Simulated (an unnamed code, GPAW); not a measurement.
# Screening of a field by 2H-TaOSe bilayer, 3R (AB), part 3 of 3

How does 2H-TaOSe bilayer, 3R (AB) screen a perpendicular field?

GPAW 26.7.0 and the unnamed code; unnamed-code plane waves; layer without images along its normal, relaxation of atoms and in-plane cell, with D3(BJ) dispersion (the session's first sound run).

So far. Step 8 (Field on): The dipole is now 0.0291 e Å, against -0.020 in the run without a field. Step 9 (In a field): The dipole is now 0.0788 e Å, against -0.020 in the run without a field.

### Step 10. Field on

Level of this step: GPAW, PAW setups; slab in vacuum (GPAW).

The input, run.py:

```python
import json
import numpy as np
from ase import Atoms
from gpaw import GPAW, PW
from gpaw.external import ConstantElectricField

slab = Atoms(
    ['Se', 'Ta', 'O', 'Se', 'Ta', 'O'],
    positions=[
        [0.00000, 1.84291, 8.00000],
        [-0.00000, -0.00000, 9.80741],
        [0.00000, 1.84291, 10.83776],
        [1.59600, 0.92145, 13.68500],
        [0.00000, 1.84291, 15.49420],
        [1.59600, 0.92145, 16.52475]],
    cell=[[3.19201, 0.0, -0.0], [-1.596, 2.76436, 0.0], [-0.0, 0.0, 24.5248]],
    pbc=[True, True, False])

slab.calc = GPAW(mode=PW(500), xc='PBE', kpts={'size': (12, 12, 1), 'gamma': True},
                 occupations={'name': 'fermi-dirac', 'width': 0.05}, nbands='160%',
                 convergence={'density': 1e-05}, maxiter=200,
                 poissonsolver={'dipolelayer': 'xy'},
                 external=ConstantElectricField(0.3, [0, 0, 1]),
                 symmetry={'tolerance': 1e-3}, txt='slab.txt')
result = {}
energy = slab.get_potential_energy()
fermi = slab.calc.get_fermi_level()
v = slab.calc.get_electrostatic_potential().mean((0, 1)) - fermi
n = slab.calc.get_pseudo_density().mean((0, 1))
L = slab.cell[2, 2]
z = np.arange(len(v)) * L / len(v)
low, high = slab.positions[:, 2].min(), slab.positions[:, 2].max()
below, above = np.interp([low - 5.8, high + 5.8], z, v)
slopes = [np.interp(x, z, np.gradient(v, z)) for x in (low - 5.8, high + 5.8)]
eps = np.array([[slab.calc.get_eigenvalues(k, s) for k in range(len(slab.calc.get_ibz_k_points()))]
                for s in range(slab.calc.get_number_of_spins())]) - fermi
top, bottom = eps[eps < 0].max(), eps[eps > 0].min()
dipole = slab.get_dipole_moment()[2]
print(f'energy {energy:.4f} eV, Fermi level {fermi:.4f} eV, dipole {dipole:.5f} e A')
print(f'potential 5.8 A off the faces, from the Fermi level: lower {below:.4f} eV, upper {above:.4f} eV')
print(f'slope of the potential there: lower {slopes[0]:.5f}, upper {slopes[1]:.5f} eV/A')
print(f'nearest levels on the mesh: {top:.4f} and {bottom:.4f} eV')
print('magnetic moment', round(slab.get_magnetic_moment(), 3))
result.update(energy=energy, fermi=fermi, dipole=dipole, below=below, above=above, slopes=slopes, edges=[top, bottom],
              z=z.tolist(), v=v.tolist(), n=n.tolist(), positions=slab.positions.tolist(),
              forces=slab.get_forces(apply_constraint=False).tolist(), moments=slab.get_magnetic_moments().tolist())
json.dump(result, open('result.json', 'w'))
```

The run is started by

```
OMP_NUM_THREADS=1 OPENBLAS_NUM_THREADS=1 python run.py
```

The program printed:

```text
energy -44.9497 eV, Fermi level 0.7761 eV, dipole 0.12860 e A
potential 5.8 A off the faces, from the Fermi level: lower 6.7451 eV, upper 4.1069 eV
slope of the potential there: lower 0.00017, upper 0.00034 eV/A
nearest levels on the mesh: -0.0029 and 0.0067 eV
magnetic moment 0.0
```

Table of electrostatic potential energy of an electron (without an applied field's), less the Fermi level, planar mean by z:

z (Å), electrostatic potential energy of an electron (without an applied field's), less the Fermi level, planar mean (eV) and a bar from the least value:
```
      0.0        5.4 #############################
      0.5        6.7 ##############################
      1.0        6.7 ##############################
      1.5        6.7 ##############################
      2.0        6.7 ##############################
      2.5        6.7 ##############################
      3.0        6.7 ##############################
      3.5        6.7 ##############################
      4.0        6.7 ##############################
      4.5        6.7 ##############################
      5.0        6.7 ##############################
      5.5        6.7 ##############################
      6.0        6.6 ##############################
      6.5        6.1 #############################
      7.0        3.8 ###########################
      7.5       -5.5 ##################
      8.0      -20.6 ###
      8.5       -7.5 ################
      9.0       -4.8 ###################
      9.5      -17.3 #######
     10.0      -20.5 ####
     10.5      -11.1 #############
     11.0       -7.4 ################
     11.5        3.2 ###########################
     12.0        4.7 ############################
     12.5        3.5 ###########################
     13.0       -2.3 #####################
     13.5      -18.9 #####
     14.0      -14.9 #########
     14.5       -5.3 ##################
     15.0      -13.5 ##########
     15.5      -24.1 
     16.0      -15.0 #########
     16.5      -13.2 ###########
     17.0       -0.6 #######################
     17.5        3.4 ###########################
     18.0        4.0 ###########################
     18.5        4.1 ###########################
     19.0        4.1 ###########################
     19.5        4.1 ###########################
     20.0        4.1 ###########################
     20.5        4.1 ###########################
     21.0        4.1 ###########################
     21.5        4.1 ###########################
     22.0        4.1 ###########################
     22.5        4.1 ###########################
     23.0        4.1 ###########################
     23.5        4.1 ###########################
     24.0        4.1 ###########################
```

The dipole is now 0.129 e Å, against -0.020 in the run without a field.

### Step 11. The series

The members are put on one axis.

This step: induced dipole against applied field (GPAW 26.7.0).

The dipole along the normal by field:

```tsv
field (V/Å)	dipole along the normal (e·Å)
-0.200	-0.120
-0.100	-0.0704
-0.050	-0.0455
0.000	-0.0204
0.050	0.00418
0.100	0.0291
0.200	0.0788
0.300	0.129
```

### Step 12. A changed run

One more run, with changed settings.

This step: GPAW, PAW setups; slab in vacuum (GPAW 26.7.0).

Edit run.py of step 10 so:

```diff
@@ -4,3 +4,2 @@
 from gpaw import GPAW, PW
-from gpaw.external import ConstantElectricField
 
@@ -19,6 +18,5 @@
 slab.calc = GPAW(mode=PW(500), xc='PBE', kpts={'size': (12, 12, 1), 'gamma': True},
-                 occupations={'name': 'fermi-dirac', 'width': 0.05}, nbands='160%',
-                 convergence={'density': 1e-05}, maxiter=200,
+                 occupations={'name': 'fermi-dirac', 'width': 1.0}, nbands='160%',
+                 convergence={'density': 1e-05}, maxiter=100,
                  poissonsolver={'dipolelayer': 'xy'},
-                 external=ConstantElectricField(0.3, [0, 0, 1]),
                  symmetry={'tolerance': 1e-3}, txt='slab.txt')
```

The program printed:

```text
energy -44.8644 eV, Fermi level 1.0261 eV, dipole -0.02573 e A
potential 5.8 A off the faces, from the Fermi level: lower 5.1196 eV, upper 5.6625 eV
slope of the potential there: lower -0.03529, upper 0.02280 eV/A
nearest levels on the mesh: -0.1284 and 0.0332 eV
magnetic moment 0.0
```

The run finished. A setting was moved off its sound value on purpose, so it serves as a test and not as the result.

The fault put into the input: a smearing of electronvolts (width = 1.0).

The two runs compared:

```tsv
quantity	this run	sound run	difference
dipole along the normal (e·Å)	-0.025731	-0.020375	-0.00536
```

One result that differs is the dipole along the normal, -0.0257 e·Å against -0.0204 e·Å.

### Step 13. Outcome

```yaml
work_function_upper_and_lower_face: 5.554 and 5.131 eV
dipole_along_the_normal: -0.0204 e Å
induced_dipole_per_field: 0.497 e Å per V/Å
out_of_plane_polarisability_per_area_alpha_eps_0_a: 10.2 Å
```

The field induces 0.497 e Å per V/Å, a polarisable thickness α/(ε0 A) of 10.2 Å beside 8.52 Å between the outermost nuclei. A perfect conductor would give the distance between its two image planes; a dielectric of thickness t gives t(1 - 1/ε). The two faces differ by 0.42 eV, the step that the slab's dipole makes (e p/(ε0 A) gives 0.42 eV), so the dipole layer is needed. The induced dipole is linear in the field over this range. The layers' spacing was relaxed with a D3(BJ) dispersion term, which the later single points do not need. The layer's cell and atoms come from the relaxation; spin-orbit coupling and temperature are left out.

[Logs are printed without paths, hosts, clocks, repeated set-up lines and the standing remarks that a program may print on its own settings, such as how far it seeks lower states.]

[Hosts, paths, dates, database ids (printed as entryN), source tags and the programs' standing remarks are cut or masked in the printed files.]
